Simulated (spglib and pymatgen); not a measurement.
**Tl2Ge2Se5: one structure**

Space group C2/c (No. 15); a = 15.8362 Å, b = 15.7616 Å, c = 9.1260 Å, α = γ = 90.00°, β = 106.83°

| atom | site | symmetry | x | y | z |
|---|---|---|---|---|---|
| Tl | 8f | 1 | 0.1731 | 0.3712 | 0.4023 |
| Tl | 8f | 1 | 0.1401 | 0.0610 | 0.0956 |
| Ge | 8f | 1 | 0.3936 | 0.1272 | 0.0901 |
| Ge | 8f | 1 | 0.0669 | 0.2025 | 0.6091 |
| Se | 8f | 1 | 0.3190 | 0.2129 | 0.2309 |
| Se | 8f | 1 | 0.0454 | 0.2836 | 0.0635 |
| Se | 8f | 1 | 0.2137 | 0.4542 | 0.0748 |
| Se | 8f | 1 | 0.1218 | 0.1220 | 0.4495 |
| Se | 4e | 2 | 0.0000 | 0.1078 | 0.7500 |
| Se | 4e | 2 | 0.0000 | 0.5349 | 0.2500 |

Primitive lattice vectors (Å):
```
 7.9181  -7.8808   0.0000
 7.9181   7.8808   0.0000
-2.6421   0.0000   8.7351
```

Give the reciprocal lattice vectors (with 2π) and the volume of the Brillouin zone.

rows in 1/Å:
```
 0.3968  -0.3986   0.1200
 0.3968   0.3986   0.1200
 0.0000   0.0000   0.7193
```

Zone volume 0.2275 Å⁻³.

Reduce the Γ-centred 4×4×6 Monkhorst–Pack mesh by symmetry and time reversal: how many points are left?

34 of 96.

Coordinates from mp-540818 of the Materials Project (computed, not measured). (spglib and pymatgen; tolerance 0.01 Å.)
